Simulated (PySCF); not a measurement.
Gas-phase reaction: 3 AlCH3 + 6 CH2Cl → 3 Al(CH3)Cl2 + 2 C3H6 (cyclic)

Method: PySCF energies plus ideal-gas RRHO corrections (1 bar). † marks an energy on the PBE0/def2-TZVP geometry and frequencies; other levels use their own. MP2 and CCSD(T) freeze the core. 6-31G* has spherical d functions here. Open shells (unrestricted): CH2Cl (multiplicity 2); the rest are closed-shell singlets. B3LYP is the form with VWN-RPA correlation. AlCH3, CH2Cl, Al(CH3)Cl2: computed as isolated molecules; such fragments, hydroxides, amides, oligomers or adducts are transient or little studied in the gas. MP2 isn't extrapolated to the basis-set limit. CCSD(T) isn't extrapolated to the basis-set limit. Warning, point group unlike the PBE0 one: CH2Cl (B3LYP/6-31G*, HF/6-31G*).

| level | ΔH°(298 K), kJ |
|---|---|
| B3LYP/6-31G* | -2284 |
| B3LYP/def2-TZVP† | ? |
| CCSD(T)/def2-TZVPP† | -2373 |
| HF/6-31G* | -2081 |
| M06-2X/def2-TZVP† | ? |
| MP2/def2-SVP† | -2548 |
| PBE/def2-TZVP† | -2286 |
| PBE0/def2-SVP† | ? |
| ωB97M-V/def2-TZVP† | ? |

Question: Some entries are withheld; supply them.

Answer: 
- B3LYP/def2-TZVP†, ΔH°(298 K), kJ: -2267
- M06-2X/def2-TZVP†, ΔH°(298 K), kJ: -2431
- PBE0/def2-SVP†, ΔH°(298 K), kJ: -2429
- ωB97M-V/def2-TZVP†, ΔH°(298 K), kJ: -2401
